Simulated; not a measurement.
We look at the strain energy of MgS, cell A over cell B. The value is E(A) − E(B), in meV per atom.

A: MgS (wurtzite, P6₃mc), 4 atoms in the cell, strained: lattice held at the given values; this is a cell whose start was taken from, or built on, an entry of a structure database, and that this text hasn't matched to a measured one, k-point mesh 9×9×5 on the run's own vectors.
```
CELL_PARAMETERS angstrom
      3.87323     0.00000     0.00000
     -1.93662     3.35432     0.00000
      0.00000     0.00000     6.56094
ATOMIC_POSITIONS crystal
  Mg 0.66667 0.33333 0.50330
  Mg 0.33333 0.66667 0.00330
  S  0.33333 0.66667 0.37169
  S  0.66667 0.33333 0.87169
```

B: MgS (wurtzite, P6₃mc), 4 atoms in the cell, strained: lattice held at the given values; this is a cell whose start was taken from, or built on, an entry of a structure database, and that this text hasn't matched to a measured one, k-point mesh 9×9×5 on the run's own vectors.
```xyz
4
Lattice="4.0346 0.0000 0.0000 -2.0173 3.4941 0.0000 0.0000 0.0000 6.4323" Properties=species:S:1:pos:R:3 pbc="T T T"
Mg     2.0173     1.1647     3.1935
Mg     0.0000     2.3294     6.4097
S      0.0000     2.3294     2.4347
S      2.0173     1.1647     5.6508
```

Plane-wave PAW calculations with the program, its default PAW set, cutoff 420 eV, 500 eV for r2SCAN. The structures are at rest with PBE, within the held lattices; other levels are single points on them. HSE06 runs on coarser k-point meshes, mended by the PBE difference between the two meshes. Neutral cells; Fermi-Dirac smearing of at most 0.05 eV in the solids, energies taken to zero width. The lattices are those relaxed with PBE or held as stated, so at other levels the solids can be strained, which adds to the spread. A dispersion term (D3(BJ), or D4 for r2SCAN) was computed beside these levels and is taken off wherever the name lacks it. The PAW files were made for PBE and serve at the other functionals too. Space groups of crystals are read within 0.01 Å. Nuclei at rest; no vibrational terms.

Problem. Give the value at the level r2SCAN.

Solution. 25 meV/atom for A less B, so MgS (wurtzite, P6₃mc) (B) lies lower.

Problem. What do the other levels give, and how wide is the spread?

Solution. 
```tsv
Level	value (meV/atom)	less r2SCAN
PBE	34	9
HSE06	25	0
```

The levels shown span 9 meV/atom, from r2SCAN (25) to PBE (34).
